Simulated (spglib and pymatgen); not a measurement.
**Ce3Ga2 structure problem**

An unreduced description of a crystal follows.

```cif
data_Ce12Ga8
_chemical_formula_sum 'Ce12 Ga8'
_space_group_name_H-M_alt 'P 1'
_space_group_IT_number 1
_cell_length_a 11.87086
_cell_length_b 8.39398
_cell_length_c 11.05284
_cell_angle_alpha 40.585
_cell_angle_beta 122.480
_cell_angle_gamma 135.000
loop_
_space_group_symop_operation_xyz
  'x, y, z'
loop_
_atom_site_label
_atom_site_type_symbol
_atom_site_fract_x
_atom_site_fract_y
_atom_site_fract_z
_atom_site_occupancy
Ce1 Ce 0.02667 0.19981 0.39227 1
Ce2 Ce 0.33080 0.55807 0.14227 1
Ce3 Ce 0.22254 0.44981 0.64227 1
Ce4 Ce 0.72254 0.34155 0.14227 1
Ce5 Ce 0.86965 0.94981 0.14227 1
Ce6 Ce 0.18369 0.94981 0.14227 1
Ce7 Ce 0.68369 0.76385 0.64227 1
Ce8 Ce 0.36965 0.13577 0.64227 1
Ce9 Ce 0.02667 0.69981 0.89227 1
Ce10 Ce 0.83080 0.44981 0.64227 1
Ce11 Ce 0.52667 0.19981 0.39227 1
Ce12 Ce 0.52667 0.69981 0.89227 1
Ga1 Ga 0.14670 0.48785 0.84429 1
Ga2 Ga 0.40664 0.15183 0.94025 1
Ga3 Ga 0.90664 0.00773 0.84429 1
Ga4 Ga 0.90664 0.41177 0.44025 1
Ga5 Ga 0.64670 0.15183 0.94025 1
Ga6 Ga 0.14670 0.89189 0.44025 1
Ga7 Ga 0.64670 0.74779 0.34429 1
Ga8 Ga 0.40664 0.74779 0.34429 1
```

**Question.** Find the space group, the conventional cell and the occupied Wyckoff positions.

**Answer.** Tetragonal, point group 4/mmm, Pearson symbol tP20; the primitive cell holds 20 atoms. Sites, in one of the equivalent choices of origin:

Space group P4₂/mnm (No. 136); a = b = 8.394 Å, c = 7.191 Å, α = β = γ = 90.00°

```tsv
atom	site	symmetry	x	y	z
Ce	4d	-4..	0.0000	0.5000	0.2500
Ce	4f	m.2m	0.3430	0.3430	0.0000
Ce	4g	m.2m	0.3041	0.3041	0.5000
Ga	8j	..m	0.1200	0.1200	0.2020
```

Coordinates from mp-1106087 of the Materials Project (computed, not measured). Worked out with spglib and pymatgen to 0.01 Å.
